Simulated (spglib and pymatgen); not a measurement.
Total pair distribution g(r) of the ideal crystal, all pairs weighted alike, broadened by a Gaussian of σ = 0.08 Å:

```
r (Å)  g(r)
-----  ----
2.3    0.00
2.4    0.02
2.5    0.36
2.6    1.87
2.7    4.37
2.8    5.50
2.9    3.82
3.0    1.51
3.1    0.27
3.2    0.59
3.3    1.10
3.4    0.45
3.5    0.04
3.6    0.00
3.7    0.01
3.8    0.14
3.9    0.74
4.0    0.90
4.1    0.32
4.2    0.37
4.3    0.48
4.4    0.65
4.5    1.17
4.6    1.59
4.7    1.73
4.8    1.66
4.9    1.65
5.0    1.82
5.1    1.60
5.2    1.04
5.3    0.94
5.4    1.14
5.5    1.49
5.6    1.23
5.7    0.74
5.8    0.54
5.9    0.32
6.0    0.35
```

Question: To which candidate does the pair distribution belong?
A. LiMg3, Pmm2 (No. 25), a = 3.1699 Å, b = 5.0499 Å, c = 5.4097 Å, α = β = γ = 90.00°
B. LiMg3, Imm2 (No. 44), a = 3.1395 Å, b = 10.1137 Å, c = 5.4553 Å, α = β = γ = 90.00°
C. LiMg3, P-6m2 (No. 187), a = b = 3.1462 Å, c = 10.1216 Å, α = β = 90.00°, γ = 120.00°
D. Li15Au4, I-43d (No. 220), a = b = c = 10.7012 Å, α = β = γ = 90.00°

Answer: D, Li15Au4, I-43d (No. 220), a = b = c = 10.7012 Å, α = β = γ = 90.00°

Other candidates: LiMg3, DFT-relaxed, Materials Project mp-1016222; LiMg3, DFT-relaxed, Materials Project mp-1094596; LiMg3, DFT-relaxed, Materials Project mp-1094665.

Structure: Materials Project mp-567395, relaxed with DFT. By spglib and pymatgen, symprec 0.01 Å.
